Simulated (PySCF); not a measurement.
Gas-phase reaction: AlF2 + 2 C3H8 → AlCH3 + 3 CH3 + CH3CHF2

Energies from PySCF (xtb for GFN2), thermal terms from the rigid-rotor harmonic-oscillator model, ideal gas at 1 bar. † marks an energy on the PBE0/def2-TZVP geometry and frequencies; other levels use their own. MP2 freezes the core. Open shells (unrestricted): AlF2 (multiplicity 2), CH3 (multiplicity 2); the rest are closed-shell singlets. GFN2 has no spin-polarisation term. B3LYP is the form with VWN-RPA correlation. AlCH3: computed as isolated molecules; such fragments, hydroxides, amides, oligomers or adducts are transient or little studied in the gas. MP2 isn't extrapolated to the basis-set limit; its ΔH°(298 K) is 979.7 kJ in def2-SVP and 998.9 kJ in def2-TZVPP. The harmonic model lacks anharmonicity and excited electronic states, which grow with temperature; levels with a mode under 35 cm⁻¹ are left out. Internal rotation in C3H8, CH3CHF2 is treated as a harmonic vibration of one conformer, which makes the entropy rough.

| level | ΔE electronic, kJ | ΔH°(298 K), kJ | ΔS°(298 K), J/K | ΔG°(2000 K), kJ |
|---|---|---|---|---|
| B3LYP/def2-TZVP† | 959 | 902 | 303 | 270 |
| GFN2-xTB | 1398 | 1334 | 303 | 694 |
| M06-2X/def2-TZVP† | 1006 | 950 | 303 | 318 |
| MP2/def2-SVP† | 1036 | 980 | 303 | 347 |
| PBE0/def2-SVP† | 979 | 923 | 303 | 290 |
| ωB97X-V/def2-TZVP† | 1008 | 952 | 303 | 320 |
ΔH° is lowest at B3LYP/def2-TZVP† and highest at GFN2-xTB. No reference value is set beside these.
